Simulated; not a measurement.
A self-consistent single point of Rb₂LaTlCl₆ (P1, 10 atoms in the cell) with the unnamed code

Method of the run: PBE (plane waves, PAW; the unnamed code).

Input:

Input for the unnamed code:
```yaml
# Rb2LaTlCl6
crystal:
  lattice:
    - [0.00000000, 5.64944700, 5.64944700]
    - [5.64944700, 0.00000000, 5.64944700]
    - [5.64944700, 5.64944700, 0.00000000]
  atoms:
    - { symbol: Rb, position_ang: [2.80082634, 2.82167280, 2.82520935] }
    - { symbol: Rb, position_ang: [8.51028177, 8.48227181, 8.44393466] }
    - { symbol: Tl, position_ang: [5.61161830, 5.67451925, 5.63863396] }
    - { symbol: La, position_ang: [0.02499880, 0.00950237, 0.03934840] }
    - { symbol: Cl, position_ang: [2.83855900, 5.62573062, 5.62971348] }
    - { symbol: Cl, position_ang: [8.48040184, 5.61422270, 5.66184189] }
    - { symbol: Cl, position_ang: [5.63321614, 2.81805150, 5.65717544] }
    - { symbol: Cl, position_ang: [5.65828838, 8.49091546, 5.68338323] }
    - { symbol: Cl, position_ang: [5.64463932, 5.65337337, 2.79940268] }
    - { symbol: Cl, position_ang: [5.64219876, 5.65477443, 8.46639686] }
basis:
  ecutwfc: 420.0 eV
kpoints:
  mp_grid: { grid: [3, 3, 3] }
hamiltonian:
  xc: pbe
  pseudopotentials: { kind: paw }
scf:
  occupations: { method: cold, width: 0.1 eV }
output:
  forces: true
  eigenvalues: true
  stress: true
```

The program printed (abridged):

```
WARN dft: RAYON_NUM_THREADS=1 ignored (pool sized by the plan → 1); use --threads N
Pseudopotentials: kind: paw
Pseudopotential: Rb, paw, valence charge 9
Pseudopotential: Tl, paw, valence charge 13
Pseudopotential: La, paw, valence charge 11
Pseudopotential: Cl, paw, valence charge 7
Crystal: 10 atoms, lattice volume = 360.618 Å³
Basis set: ecut = 420 eV, 7119 PW (Γ), exchange–correlation on 108×108×108 points (8 copies of the dense FFT grid, shifted against one another)
Bands: 52, of which v1, the nominal top of the filled ones, is band 42 counted from 1 (41 counted from 0)
Symmetry: 1 space group operations
Space group: P1 (ITA 1), of the structure as read, at distance tolerance 7.1e-5 Å
k-points: 14 of 27 (time reversal used)
Initial density: superposition of atomic densities (neutral atoms: chi_scale 0, normalization atom), corrected by the library's trained network
Initial wavefunctions: pseudopotential atomic-orbital guess
Eigensolver: davidson
Functional: x = pbe(κ = 0.804, μ = 0.2195149727645171), c = pbe(β = 0.06672455060314922)
SCF iter   1: F=—  HF=-30724.512404 eV  |F-HF|=—  |Δ(HF+E_count)|=         —  Δρ=1.03e-3  dr2=1.65e-2  ethr=1.77e-3  ⟨swp⟩=6.2  Hψ=2642  notcnv=0
all-band conjugate gradients solve this SCF's bands
preconditioner: auto → Resta (q_TF=auto, 2.140 Å⁻¹)
SCF iter   2: F=—  HF=-30724.502893 eV  |F-HF|=—  |Δ(HF+E_count)|=   9.51e-3  S|Δr|=    0.00e0  Δρ=5.99e-4  dr2=3.50e-3  ethr=1.97e-5  ⟨swp⟩=2.0  Hψ=1402  notcnv=0
SCF iter   3: F=—  HF=-30724.501739 eV  |F-HF|=—  |Δ(HF+E_count)|=   1.15e-3  S|Δr|=    0.00e0  Δρ=1.95e-4  dr2=6.49e-4  ethr=4.17e-6  ⟨swp⟩=2.0  Hψ=1150  notcnv=0
SCF iter   4: F=—  HF=-30724.501515 eV  |F-HF|=—  |Δ(HF+E_count)|=   2.24e-4  S|Δr|=    0.00e0  Δρ=7.44e-5  dr2=5.00e-5  ethr=7.72e-7  ⟨swp⟩=2.0  Hψ=1021  notcnv=0
SCF iter   5: F=—  HF=-30724.501409 eV  |F-HF|=—  |Δ(HF+E_count)|=   1.06e-4  S|Δr|=    0.00e0  Δρ=2.38e-5  dr2=3.97e-6  ethr=5.96e-8  ⟨swp⟩=2.0  Hψ=1130  notcnv=0
SCF iter   6: F=—  HF=-30724.501409 eV  |F-HF|=—  |Δ(HF+E_count)|=   2.60e-7  S|Δr|=    0.00e0  Δρ=9.08e-6  dr2=3.03e-7  ethr=4.72e-9  ⟨swp⟩=2.0  Hψ=1127  notcnv=0
SCF iter   7: F=-30724.501409 eV  HF=-30724.501409 eV  |F-HF|=8.66e-9  |Δ(HF+E_count)|=   2.68e-7  S|Δr|=    0.00e0  Δρ=1.56e-6  dr2=1.04e-8  ethr=1.19e-10  ⟨swp⟩=9.9  Hψ=3413  notcnv=0
SCF 1 converged in 7 iterations: F = -30724.501409 eV  dr2 = 1.04e-8
SCF converged after 7 iterations
Stability not checked (fill_not_monotonic)
Free energy (F): -30724.501409 eV
Harris-Foulkes:  -30724.501409 eV  (|F-HF|=8.66e-9)
Internal energy: -30724.501409 eV  (E = F + TS)
E sigma→0 (E₀):  -30724.501409 eV
Fermi energy:    4.654524 eV
Step filling:    the computed levels leave a gap of 2.5944 eV = 25.9 smearing widths
--- Per-component energies (eV) ---
  E_band       = -497.579400
  E_kinetic    = 1876.790796
  E_local      = -4837.631350  (includes V_loc(G=0)·N_el)
  E_nonlocal   = 931.896854
  E_hartree    = 1609.499235
  E_xc         = -1277.370104
  E_vxc        = -1299.226299  (∫ρ·V_xc dr)
  E_paw        = -24770.593377  (= ΣΔE_a)
  E_vpaw       = -388.411893  (= ΣTr[D̂ρ^β])
  E_aug_tail   = 0.000571  (compensation charges beyond the density's cutoff)
  E_ewald      = -4257.094033
  E_smearing   = 0.000000  (= −TS)
  E_closure    = 0.000000  (closes the sum)
  Σ components = -30724.501409   (vs F -30724.501409, Δ=0.00e0)
--- Forces (eV/Å), atoms counted from 1 ---
  atom   1  Rb     0.01101018     0.01640552     0.00079695
  atom   2  Rb    -0.00139057     0.00450299    -0.00304921
  atom   3  Tl     0.30462173    -0.07390288     0.03641798
  atom   4  La    -0.20343723    -0.02288982    -0.38737812
  atom   5  Cl    -1.25933130    -0.00835170     0.01091406
  atom   6  Cl     1.07506115    -0.00552240     0.00696030
  atom   7  Cl     0.00956600    -1.00097299     0.02642721
  atom   8  Cl     0.02819501     1.09080374     0.00323127
  atom   9  Cl     0.03000709     0.01927066    -0.88911141
  atom  10  Cl     0.00566183    -0.01933208     1.19475811
  max |Σ_I F_I| component: 3.61e-5 eV/Å
--- Stress (GPa, compression-positive) ---
        1.485791       0.009954       0.017509
        0.009954       1.466259       0.035209
        0.017509       0.035209       1.513195
  P = ⅓ Tr σ = 1.4884 GPa (14.884 kbar)
  The stress holds the Pulay correction. Without it, at fixed plane waves, as pw.x and ABINIT print it: P = 1.4833 GPa
--- Band table (eV; the first three rows and the last of 14) ---
  k-point 0: bands = ["-28.8585", "-23.6243", "-23.6227", "-13.0376", "-13.0209", "-12.9927", "-11.3649", "-11.1715", "-11.1656", "-10.6701", "-10.6676", "-10.6616", "-7.6899", "-7.6887", "-7.6862", "-7.6726", "-7.6703", "-7.6697", "-6.2415", [...]
  k-point 1: bands = ["-28.8585", "-23.6243", "-23.6228", "-13.0429", "-13.0229", "-12.9951", "-11.2714", "-11.1733", "-11.1683", "-10.7642", "-10.6707", "-10.6688", "-7.6852", "-7.6839", "-7.6756", "-7.6718", "-7.6685", "-7.6654", "-6.2237", [...]
  k-point 2: bands = ["-28.8585", "-23.6243", "-23.6228", "-13.0417", "-13.0239", "-12.9952", "-11.2721", "-11.1746", "-11.1664", "-10.7658", "-10.6718", "-10.6662", "-7.6856", "-7.6807", "-7.6775", "-7.6737", "-7.6692", "-7.6638", "-6.2237", [...]
  k-point 13: bands = ["-28.8585", "-23.6243", "-23.6228", "-13.0419", "-13.0239", "-12.9940", "-11.2502", "-11.2292", "-11.1688", "-10.7319", "-10.6689", "-10.6675", "-7.6801", "-7.6783", "-7.6728", "-7.6706", "-7.6671", "-7.6634", "-6.2383", [...]
```

The run converged in 7 iterations.

The starting cell was generated: these elements placed on a structure prototype, without a prior relaxation; it need not be a known phase or ordering of this composition. Its atoms were displaced at random from the sites of space group no. 225. Spin-orbit coupling is off. Forces in this geometry exceed 1 eV/Å. The unnamed code's pressure includes its estimate of the finite-basis (Pulay) stress.
